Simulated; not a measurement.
This triplet is an excited state, 1.67 eV above the relaxed singlet at the level frozen-core CCSD(T)/cc-pVDZ // B3LYP-D3(BJ)/def2-TZVP.

All values below come from B3LYP-D3(BJ)/def2-TZVP. No frequencies were computed at this level.

Input for the program:
```yaml
crystal:
  periodic: [false, false, false]
  atoms:
    - { symbol: C, position_ang: [2.830183, 0.567618, -0.06034] }
    - { symbol: N, position_ang: [1.963178, -0.234854, -0.03139] }
    - { symbol: Ge, position_ang: [0.48426, -1.26288, 0.012465] }
    - { symbol: C, position_ang: [-1.126836, 0.067416, 0.008865] }
    - { symbol: H, position_ang: [-1.109334, 0.614098, -0.927305] }
    - { symbol: H, position_ang: [-0.995715, 0.740722, 0.848395] }
    - { symbol: H, position_ang: [-2.045863, -0.497202, 0.106861] }
basis:
  gaussian: { orbitals: def2-tzvp }
hamiltonian:
  xc: b3lyp
  dispersion: d3bj
relax:
  max_steps: 150
magnetization:
  spin_polarized: true
  initial_magnetization: 2
```

Output:

```
Functional definition: B3LYP
1036 factors; their error is unknown
mean field evaluation 1: about -60113.9365 eV, gradient 5.8e1 eV
mean field evaluation 2: about -60043.9899 eV, gradient 1.2e2 eV
mean field evaluation 4: about -60123.9125 eV, gradient 3.0e1 eV
mean field evaluation 8: about -60130.4362 eV, gradient 6.4e-1 eV
mean field evaluation 16: about -60130.6522 eV, gradient 1.2e-3 eV
mean field -60130.65222097 eV, -2209.7607111006 hartree, gradient 6.0e-5 eV, S^2 2.005979; 0 other end points of the search recorded, 0 dependent functions left out
reference -60130.65246308 eV, -2209.7607199980 hartree; 28, 26 occupied and 131, 133 virtual orbitals, 1036 factors
relax step   1: F+E_penalty+E_count = -60130.92610976 eV  Δ(F+E_penalty+E_count) = +0.000e0 eV  max|allowed force component| = 1.367e0 eV/Å  Δτ_max = 0.0000 Å  (37 SCF iters, accepted)
these checks for a lower state are left out or cut short: starts, cluster_reference, orbital_swaps, neighbouring_geometries, increment
1036 factors; their error is unknown
mean field -60130.71291614 eV, -2209.7629416071 hartree, gradient 2.6e-5 eV, S^2 2.005183; 0 other end points of the search recorded, 0 dependent functions left out
reference -60130.71316114 eV, -2209.7629506106 hartree; 28, 26 occupied and 131, 133 virtual orbitals, 1036 factors
relax step   2: F+E_penalty+E_count = -60130.98350041 eV  Δ(F+E_penalty+E_count) = -5.739e-2 eV  max|allowed force component| = 6.449e-1 eV/Å  Δτ_max = 0.1187 Å  (37 SCF iters, accepted)
these checks for a lower state are left out or cut short: starts, cluster_reference, orbital_swaps, neighbouring_geometries, increment
1036 factors; their error is unknown
mean field evaluation 32: about -60130.7264 eV, gradient 2.0e-1 eV
mean field -60130.72654095 eV, -2209.7634423095 hartree, gradient 2.3e-5 eV, S^2 2.004896; 0 other end points of the search recorded, 0 dependent functions left out
reference -60130.72678579 eV, -2209.7634513072 hartree; 28, 26 occupied and 131, 133 virtual orbitals, 1036 factors
relax step   3: F+E_penalty+E_count = -60130.99728863 eV  Δ(F+E_penalty+E_count) = -1.379e-2 eV  max|allowed force component| = 2.968e-1 eV/Å  Δτ_max = 0.0284 Å  (38 SCF iters, accepted)
these checks for a lower state are left out or cut short: starts, cluster_reference, orbital_swaps, neighbouring_geometries, increment
1036 factors; their error is unknown
mean field -60130.73276970 eV, -2209.7636712120 hartree, gradient 2.5e-5 eV, S^2 2.004722; 0 other end points of the search recorded, 0 dependent functions left out
reference -60130.73301450 eV, -2209.7636802080 hartree; 28, 26 occupied and 131, 133 virtual orbitals, 1036 factors
relax step   4: F+E_penalty+E_count = -60131.00318719 eV  Δ(F+E_penalty+E_count) = -5.899e-3 eV  max|allowed force component| = 2.518e-1 eV/Å  Δτ_max = 0.0430 Å  (36 SCF iters, accepted)
these checks for a lower state are left out or cut short: starts, cluster_reference, orbital_swaps, neighbouring_geometries, increment
1036 factors; their error is unknown
mean field -60130.73609198 eV, -2209.7637933035 hartree, gradient 2.1e-5 eV, S^2 2.004766; 0 other end points of the search recorded, 0 dependent functions left out
reference -60130.73633681 eV, -2209.7638023008 hartree; 28, 26 occupied and 131, 133 virtual orbitals, 1036 factors
relax step   5: F+E_penalty+E_count = -60131.00587511 eV  Δ(F+E_penalty+E_count) = -2.688e-3 eV  max|allowed force component| = 2.567e-1 eV/Å  Δτ_max = 0.0388 Å  (36 SCF iters, accepted)
these checks for a lower state are left out or cut short: starts, cluster_reference, orbital_swaps, neighbouring_geometries, increment
1036 factors; their error is unknown
mean field -60130.73872923 eV, -2209.7638902205 hartree, gradient 1.6e-5 eV, S^2 2.004901; 0 other end points of the search recorded, 0 dependent functions left out
reference -60130.73897398 eV, -2209.7638992149 hartree; 28, 26 occupied and 131, 133 virtual orbitals, 1036 factors
relax step   6: F+E_penalty+E_count = -60131.00843330 eV  Δ(F+E_penalty+E_count) = -2.558e-3 eV  max|allowed force component| = 7.956e-2 eV/Å  Δτ_max = 0.0474 Å  (37 SCF iters, accepted)
these checks for a lower state are left out or cut short: starts, cluster_reference, orbital_swaps, neighbouring_geometries, increment
1036 factors; their error is unknown
mean field evaluation 64: about -60130.7397 eV, gradient 1.8e-5 eV
mean field -60130.73969093 eV, -2209.7639255625 hartree, gradient 1.8e-5 eV, S^2 2.004918; 0 other end points of the search recorded, 0 dependent functions left out
reference -60130.73993592 eV, -2209.7639345658 hartree; 28, 26 occupied and 131, 133 virtual orbitals, 1036 factors
relax step   7: F+E_penalty+E_count = -60131.00874232 eV  Δ(F+E_penalty+E_count) = -3.090e-4 eV  max|allowed force component| = 2.655e-2 eV/Å  Δτ_max = 0.0143 Å  (38 SCF iters, accepted)
these checks for a lower state are left out or cut short: starts, cluster_reference, orbital_swaps, neighbouring_geometries, increment
1036 factors; their error is unknown
mean field -60130.73966530 eV, -2209.7639246207 hartree, gradient 1.8e-5 eV, S^2 2.004926; 0 other end points of the search recorded, 0 dependent functions left out
reference -60130.73991027 eV, -2209.7639336230 hartree; 28, 26 occupied and 131, 133 virtual orbitals, 1036 factors
relax step   8: F+E_penalty+E_count = -60131.00875569 eV  Δ(F+E_penalty+E_count) = -1.338e-5 eV  max|allowed force component| = 8.607e-3 eV/Å  Δτ_max = 0.0021 Å  (39 SCF iters, accepted)
1036 factors; their error is unknown
mean field -60130.73966530 eV, -2209.7639246207 hartree, gradient 3.0e-5 eV, S^2 2.004926; 1 other end points of the search recorded, 0 dependent functions left out
reference -60130.73991027 eV, -2209.7639336230 hartree; 28, 26 occupied and 131, 133 virtual orbitals, 1036 factors
Total energy: -60131.00900066 eV, -2209.7738225124 hartree
Atom 0 at     3.041626     0.428546    -0.088431 Å, force    -0.005857    -0.002599     0.000453 eV/Å
Atom 1 at     2.003957    -0.125341    -0.039757 Å, force     0.008607     0.002864    -0.001081 eV/Å
Atom 2 at     0.449476    -1.133123     0.041631 Å, force    -0.004250     0.002844     0.001502 eV/Å
Atom 3 at    -1.184086     0.064064     0.014069 Å, force     0.000115    -0.004000    -0.000839 eV/Å
Atom 4 at    -1.150882     0.608853    -0.926274 Å, force     0.000511     0.001511    -0.000468 eV/Å
Atom 5 at    -1.096565     0.720666     0.876342 Å, force     0.002222     0.000542     0.000867 eV/Å
Atom 6 at    -2.063652    -0.568747     0.079972 Å, force    -0.001347    -0.001162    -0.000435 eV/Å
Dipole moment:    -0.940655    -0.239749     0.030719 e Å
```

Cost: around 70 core-seconds (rough).
